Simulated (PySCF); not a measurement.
CH4MgS, SMILES [CH3][Mg][SH]. Heavy atoms are numbered as in [Mg:1]([CH3:2])[SH:6]. Hydrogens are named by the atom that carries them.

Coordinates come from a PBE0-D3(BJ)/def2-TZVP optimisation. Other conformers were not sampled.

Method: M06-2X/def2-TZVPD (PySCF).

Mulliken values depend strongly on the basis, most of all with diffuse functions as here. ESP charges are fitted to the potential on shells at 1.4 to 2.0 van der Waals radii. Atomic charges (e), one atom of each kind:

| atom | IAO | ESP fit | Mulliken |
|---|---|---|---|
| Mg1 | 1.38 | 0.75 | 0.72 |
| C2 (CH3) | -1.04 | -0.74 | -0.97 |
| H on C2 | 0.14 | 0.13 | 0.24 |
| S6 (SH) | -0.84 | -0.54 | -0.60 |
| H on S6 | 0.08 | 0.13 | 0.15 |
